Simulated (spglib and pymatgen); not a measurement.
TbMgIn in P-62m

Space group P-62m (No. 189); a = b = 7.5186 Å, c = 4.6719 Å, α = β = 90.00°, γ = 120.00°

```
atom  site  symmetry       x       y       z
----  ----  --------  ------  ------  ------
Tb      3f       m2m  0.0000  0.5675  0.0000
Mg      3g       m2m  0.7577  0.7577  0.5000
In      2d      -6..  0.3333  0.6667  0.5000
In      1a      -62m  0.0000  0.0000  0.0000
```

In the conventional cell, repeated periodically, the Tb atom at (0.0000, 0.5675, 0.0000) of the first cell is replaced by Sc; no atom relaxes.

### Question
What space group results, and how do the sites split?

### Answer
Orthorhombic, point group mm2 (order 4, from 12), Pearson symbol oS18. Geometry alone; nothing is said of energy. Sites in one of the equivalent settings:

Space group Amm2 (No. 38); a = 4.672 Å, b = 13.023 Å, c = 7.519 Å, α = β = γ = 90.00°

```
atom  site  symmetry       x       y       z
----  ----  --------  ------  ------  ------
Tb      4d       m..  0.0000  0.2163  0.2163
Sc      2a       mm2  0.0000  0.0000  0.5675
Mg      4e       m..  0.5000  0.3788  0.3788
Mg      2b       mm2  0.5000  0.5000  0.7423
In      4e       m..  0.5000  0.1667  0.5000
In      2a       mm2  0.0000  0.0000  0.0000
```

The structure is the DFT-relaxed one (GGA, GGA+U or r2SCAN) of Materials Project entry mp-1205951. (spglib and pymatgen; tolerance 0.01 Å.)
